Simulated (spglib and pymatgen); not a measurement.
MgAu3 in I4/mmm

Space group I4/mmm (No. 139); a = b = 4.082 Å, c = 8.320 Å, α = β = γ = 90.00°

```json
[
 {"atom": "Mg", "site": "2a", "symmetry": "4/mmm", "x": "0.0000", "y": "0.0000", "z": "0.0000"},
 {"atom": "Au", "site": "2b", "symmetry": "4/mmm", "x": "0.0000", "y": "0.0000", "z": "0.5000"},
 {"atom": "Au", "site": "4d", "symmetry": "-4m2", "x": "0.0000", "y": "0.5000", "z": "0.2500"}
]
```

Task: How many optical modes are there at Γ, of which symmetry, and which show in IR and Raman spectra?

Result: Point group 4/mmm, 4 atoms in the primitive cell, 12 modes. Γ = B1g + Eg + 3A2u + 3Eu. Acoustic: A2u + Eu. IR active: 2A2u + 2Eu. Raman active: B1g + Eg. Silent: none. (Labels as in phonopy's character tables, standard setting.)

Structure: Materials Project mp-1185848, relaxed with DFT. Worked out with spglib and pymatgen to 0.01 Å.
